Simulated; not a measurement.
Bond stretch in SH (anion, charge -1), singlet.

Calculation: FIC MRCISD+Q on CASSCF(8,5)/aug-cc-pVQZ, frozen core.

Task: Relative to R = 1.35 Å, what are the energies at R = 1.28, 1.42, 1.56, 1.66 Å?

Result: 0.063 eV at 1.28 Å, 0.059 eV at 1.42 Å, 0.395 eV at 1.56 Å, 0.725 eV at 1.66 Å.

Where the anion isn't bound against loss of the electron, the finite basis alone holds it.
